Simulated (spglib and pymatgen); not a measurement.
Space group P-62m (No. 189); a = b = 7.5279 Å, c = 4.0980 Å, α = β = 90.00°, γ = 120.00°

```json
[
 {"atom": "La", "site": "3g", "symmetry": "m2m", "x": "0.5828", "y": "0.5828", "z": "0.5000"},
 {"atom": "In", "site": "3f", "symmetry": "m2m", "x": "0.2402", "y": "0.2402", "z": "0.0000"},
 {"atom": "Ni", "site": "2c", "symmetry": "-6..", "x": "0.3333", "y": "0.6667", "z": "0.0000"},
 {"atom": "Ni", "site": "1b", "symmetry": "-62m", "x": "0.0000", "y": "0.0000", "z": "0.5000"}
]
```

The cell is strained by -3 % along [001]; perpendicular directions and fractional coordinates are kept.

Q: Which space group has the crystal after this change?

A: Hexagonal, point group -6m2 (order 12, from 12), Pearson symbol hP9. Geometry alone; nothing is said of energy. Sites in one of the equivalent settings:

Space group P-62m (No. 189); a = 7.5279 Å, b = 7.5279 Å, c = 3.9751 Å, α = 90.00°, β = 90.00°, γ = 120.00°

| atom | site | symmetry | x | y | z |
|---|---|---|---|---|---|
| La | 3g | m2m | 0.5828 | 0.5828 | 0.5000 |
| In | 3f | m2m | 0.2402 | 0.2402 | 0.0000 |
| Ni | 2c | -6.. | 0.3333 | 0.6667 | 0.0000 |
| Ni | 1b | -62m | 0.0000 | 0.0000 | 0.5000 |

Structure: Materials Project mp-1078593, relaxed with DFT. Analysis: spglib and pymatgen, 0.01 Å.
